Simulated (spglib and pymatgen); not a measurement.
MoN in P6₃/mmc

Space group P6₃/mmc (No. 194); a = 2.8495 Å, b = 2.8495 Å, c = 11.3982 Å, α = 90.00°, β = 90.00°, γ = 120.00°

| atom | site | symmetry | x | y | z |
|---|---|---|---|---|---|
| Mo | 2b | -6m2 | 0.0000 | 0.0000 | 0.2500 |
| Mo | 2a | -3m. | 0.0000 | 0.0000 | 0.0000 |
| N | 4f | 3m. | 0.3333 | 0.6667 | 0.1302 |

In the conventional cell, repeated periodically, the Mo atom at (0.0000, 0.0000, 0.0000) of the first cell is removed; no atom relaxes.

Problem. Give the symmetry of the changed crystal and its independent sites.

Solution. Trigonal, point group -3m (order 12, from 24), Pearson symbol hP7. Sites in one of the equivalent settings:

Space group P-3m1 (No. 164); a = b = 2.849 Å, c = 11.398 Å, α = β = 90.00°, γ = 120.00°

| atom | site | symmetry | x | y | z |
|---|---|---|---|---|---|
| Mo | 2c | 3m. | 0.0000 | 0.0000 | 0.2500 |
| Mo | 1b | -3m. | 0.0000 | 0.0000 | 0.5000 |
| N | 2d | 3m. | 0.3333 | 0.6667 | 0.3698 |
| N | 2d | 3m. | 0.3333 | 0.6667 | 0.1302 |

Coordinates from mp-1078389 of the Materials Project (computed, not measured). (spglib and pymatgen; tolerance 0.01 Å.)
